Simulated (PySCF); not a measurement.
H₅NO₃Zr, multiplicity 1. Atoms are numbered in the order given.

```xyz
10

Zr     0.0210     0.0275     0.0000
O      1.0139     0.3151     1.6427
H      1.4789     0.7033     2.3852
O      1.0139     0.3151    -1.6427
H      1.4789     0.7033    -2.3852
O     -1.5329     1.1998     0.0000
H     -2.4441     1.4963     0.0000
N     -0.5516    -1.9442     0.0000
H     -0.7247    -2.5174     0.8251
H     -0.7247    -2.5174    -0.8251
```

Geometry optimised at B3LYP-D3(BJ)/def2-SVP. The spin state was assumed, not searched. The structure was generated by enumeration; whether it is a known compound was not checked. The def2 effective core potentials stand for the cores of Zr; spin–orbit coupling is left out. Other conformers were not sampled.

The numbers are results of PySCF with PBE/def2-TZVP, not measurements.

ESP charges are fitted to the potential on shells at 1.4 to 2.0 van der Waals radii. Atomic charges (e):

| atom | ESP fit | Mulliken | Löwdin |
|---|---|---|---|
| Zr1 | 1.77 | 1.58 | 0.54 |
| O2 | -0.90 | -0.71 | … |
| H3 | 0.47 | 0.31 | 0.16 |
| O4 | -0.90 | -0.71 | … |
| H5 | 0.47 | 0.31 | 0.16 |
| O6 | -0.96 | -0.71 | … |
| H7 | 0.49 | 0.31 | 0.16 |
| N8 | -1.28 | -0.84 | … |
| H9 | 0.42 | 0.23 | … |
| H10 | 0.42 | 0.23 | … |

Question: Complete the blanks. (The exact figures need the calculation; the answer reports its results.)

Answer: 
- O2, Löwdin: -0.30
- O4, Löwdin: -0.30
- O6, Löwdin: -0.31
- N8, Löwdin: -0.41
- H9, Löwdin: 0.15
- H10, Löwdin: 0.15
